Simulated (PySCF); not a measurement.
Gas-phase reaction: SnS + 2 SnH4 + 5 O2 = 3 Sn(OH)2 + H2SO4

Computed with PySCF and rigid-rotor harmonic-oscillator thermochemistry at 1 bar. † marks an energy on the PBE0/def2-TZVP geometry and frequencies. Open shells (unrestricted): O2 (multiplicity 3); the rest are closed-shell singlets. Sn: scalar-relativistic def2 core potential, no spin-orbit coupling. Sn(OH)2: computed as isolated molecules; such fragments, hydroxides, amides, oligomers or adducts are transient or little studied in the gas.

ωB97M-V/def2-TZVP† gives ΔH°(298 K) = -2197 kJ.

Problem. What do M06-2X/def2-TZVP†, LDA/def2-TZVP†, r2SCAN/def2-TZVP† give?

Solution. M06-2X/def2-TZVP†: -2291 kJ; LDA/def2-TZVP†: -2362 kJ; r2SCAN/def2-TZVP†: -2093 kJ. For scale, ΔH°(298 K) is -2197 kJ at this level, -2102 kJ at ωB97X-V/def2-TZVP†, and runs from -3549 to -1714 kJ over the 18 levels computed.
